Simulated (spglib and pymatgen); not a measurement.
Space group P6₃/mmc (No. 194); a = 11.176 Å, b = 11.176 Å, c = 11.718 Å, α = 90.00°, β = 90.00°, γ = 120.00°

```json
[
 {"atom": "K", "site": "6h", "symmetry": "mm2", "x": "0.1195", "y": "0.2391", "z": "0.2500"},
 {"atom": "Cs", "site": "12k", "symmetry": ".m.", "x": "0.4178", "y": "0.2089", "z": "0.0436"},
 {"atom": "Al", "site": "2c", "symmetry": "-6m2", "x": "0.3333", "y": "0.6667", "z": "0.2500"},
 {"atom": "Sb", "site": "2a", "symmetry": "-3m.", "x": "0.0000", "y": "0.0000", "z": "0.0000"},
 {"atom": "Sb", "site": "6h", "symmetry": "mm2", "x": "0.0556", "y": "0.5278", "z": "0.2500"}
]
```

Primitive lattice vectors (Å):
```
11.1758   0.0000   0.0000
-5.5879   9.6785   0.0000
 0.0000   0.0000  11.7178
```

Q: Give the reciprocal lattice vectors (with 2π) and the volume of the Brillouin zone.

A: rows in 1/Å:
```
0.5622  0.3246  0.0000
0.0000  0.6492  0.0000
0.0000  0.0000  0.5362
```

Zone volume 0.1957 Å⁻³.

Q: Reduce the Γ-centred 3×3×2 Monkhorst–Pack mesh by symmetry and time reversal: how many points are left?

A: 6 of 18.

Coordinates from mp-17120 of the Materials Project (computed, not measured). By spglib and pymatgen, symprec 0.01 Å.
